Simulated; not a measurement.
# Direct or indirect: MgH2O2 sheet (P-3m1)

```
CELL_PARAMETERS angstrom
3.18476 0.00443 0.00000
-1.59521 2.75659 0.00000
0.00000 0.00000 31.92542
ATOMIC_POSITIONS crystal
Mg 0.02958 0.03597 0.31409
O 0.69625 0.36929 0.28170
O 0.36292 0.70265 0.34648
H 0.69632 0.36943 0.25150
H 0.36332 0.70311 0.37668
```

Method: PBE, independent particles, without spin-orbit coupling, line width 0.15 eV (Gaussian). The band structure gives a fundamental gap of 3.36 eV. The spectrum of vertical transitions near the edge:

```tsv
E (eV)	absorbance (%), E ∥ xy
2.88	0.00
3.00	0.00
3.12	0.01
3.24	0.13
3.36	0.50
3.48	0.85
3.60	0.91
3.72	0.83
3.84	0.76
3.96	0.70
4.08	0.65
4.20	0.63
4.32	0.68
4.44	0.71
4.56	0.69
```

Question: Is the gap direct or indirect, and about where do vertical transitions set in?

Answer: Direct: the band path has its least direct gap at the fundamental one, 3.36 eV, and the curves rise from there. Lines are broadened by 0.15 eV, which spreads the edge.

Cells made by substitution are models, which may or may not match a known phase.

Run times and hardware (PBE, MgH2O2, 5 atoms, cutoff 420 eV), all on 4 threads of Intel Xeon Platinum 8488C (Sapphire Rapids), shared host:

| run | k-mesh | dense mesh | wall time |
| --- | --- | --- | --- |
| cell relaxation | 9×9×1 | – | 17 s |
| SCF and bands | 10×10×1 | – | 7.6 s |
| SCF and optical response | 10×10×1 | 14×14×1 | 77 s |

[Logs are printed without paths, hosts, clocks, repeated set-up lines and the standing remarks that a program may print on its own settings, such as how far it seeks lower states.]
